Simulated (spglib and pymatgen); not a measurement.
**CsCdBr3 in P6₃/mmc**

Space group P6₃/mmc (No. 194); a = b = 7.751 Å, c = 6.759 Å, α = β = 90.00°, γ = 120.00°

| atom | site | symmetry | x | y | z |
|---|---|---|---|---|---|
| Cs | 2d | -6m2 | 0.6667 | 0.3333 | 0.2500 |
| Cd | 2a | -3m. | 0.0000 | 0.0000 | 0.0000 |
| Br | 6h | mm2 | 0.1657 | 0.3315 | 0.2500 |

The cell is strained by -2 % along [100]; perpendicular directions and fractional coordinates are kept.

Q: Which space group has the crystal after this change?

A: Orthorhombic, point group mmm (order 8, from 24), Pearson symbol oS20. Geometry alone; nothing is said of energy. Sites in one of the equivalent settings:

Space group Cmcm (No. 63); a = 7.596 Å, b = 13.424 Å, c = 6.759 Å, α = 90.00°, β = 90.00°, γ = 90.00°

```
atom  site  symmetry       x       y       z
----  ----  --------  ------  ------  ------
Cs      4c       m2m  0.0000  0.6667  0.2500
Cd      4a     2/m..  0.0000  0.0000  0.0000
Br      8g       ..m  0.2514  0.4171  0.2500
Br      4c       m2m  0.0000  0.1657  0.2500
```

Structure: Materials Project mp-541899, relaxed with DFT. Analysis: spglib and pymatgen, 0.01 Å.
